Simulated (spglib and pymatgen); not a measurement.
Space group R3c, hexagonal axes (No. 161); a = b = 9.115 Å, c = 22.952 Å, α = β = 90.00°, γ = 120.00°

```json
[
 {"atom": "Ca", "site": "6a", "symmetry": "3.", "x": "0.0000", "y": "0.0000", "z": "0.1399"},
 {"atom": "Hf", "site": "6a", "symmetry": "3.", "x": "0.0000", "y": "0.0000", "z": "0.3541"},
 {"atom": "S", "site": "18b", "symmetry": "1", "x": "0.3894", "y": "0.0377", "z": "0.0829"},
 {"atom": "O", "site": "18b", "symmetry": "1", "x": "0.1924", "y": "0.2046", "z": "0.1982"},
 {"atom": "O", "site": "18b", "symmetry": "1", "x": "0.2091", "y": "0.1632", "z": "0.3019"},
 {"atom": "O", "site": "18b", "symmetry": "1", "x": "0.2192", "y": "0.0039", "z": "0.0940"},
 {"atom": "O", "site": "18b", "symmetry": "1", "x": "0.0509", "y": "0.2029", "z": "0.4083"}
]
```

Primitive lattice vectors (Å):
```
 4.5576   2.6313   7.6505
-4.5576   2.6313   7.6505
 0.0000  -5.2626   7.6505
```

### Question
Compute the reciprocal basis b1, b2, b3 (a_i·b_j = 2π δ_ij).

### Answer
rows in 1/Å:
```
 0.6893   0.3980   0.2738
-0.6893   0.3980   0.2738
 0.0000  -0.7960   0.2738
```

Zone volume 0.4506 Å⁻³.

### Question
Reduce the Γ-centred 6×6×6 Monkhorst–Pack mesh by symmetry and time reversal: how many points are left?

### Answer
32 of 216.

The structure is the DFT-relaxed one (GGA, GGA+U or r2SCAN) of Materials Project entry mp-2713912. (spglib and pymatgen; tolerance 0.01 Å.)
